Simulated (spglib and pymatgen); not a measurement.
Space group P-62m (No. 189); a = 7.5312 Å, b = 7.5312 Å, c = 4.0077 Å, α = 90.00°, β = 90.00°, γ = 120.00°

```
atom  site  symmetry       x       y       z
----  ----  --------  ------  ------  ------
Sm      3g       m2m  0.5910  0.5910  0.5000
In      3f       m2m  0.2521  0.2521  0.0000
Rh      2c      -6..  0.3333  0.6667  0.0000
Rh      1b      -62m  0.0000  0.0000  0.5000
```

In the conventional cell, repeated periodically, the In atom at (0.2521, 0.2521, 0.0000) of the first cell is replaced by Sc; no atom relaxes.

Task: What space group results, and how do the sites split?

Result: Orthorhombic, point group mm2 (order 4, from 12), Pearson symbol oS18. (No energy is implied.) Sites in one of the equivalent settings:

Space group Amm2 (No. 38); a = 4.0077 Å, b = 13.0445 Å, c = 7.5312 Å, α = β = γ = 90.00°

| atom | site | symmetry | x | y | z |
|---|---|---|---|---|---|
| Sm | 4e | m.. | 0.5000 | 0.2045 | 0.2045 |
| Sm | 2b | mm2 | 0.5000 | 0.5000 | 0.0910 |
| Sc | 2a | mm2 | 0.0000 | 0.0000 | 0.2521 |
| In | 4d | m.. | 0.0000 | 0.3739 | 0.3739 |
| Rh | 4d | m.. | 0.0000 | 0.3333 | 0.0000 |
| Rh | 2b | mm2 | 0.5000 | 0.5000 | 0.5000 |

The structure is the DFT-relaxed one (GGA, GGA+U or r2SCAN) of Materials Project entry mp-20789. Analysis: spglib and pymatgen, 0.01 Å.
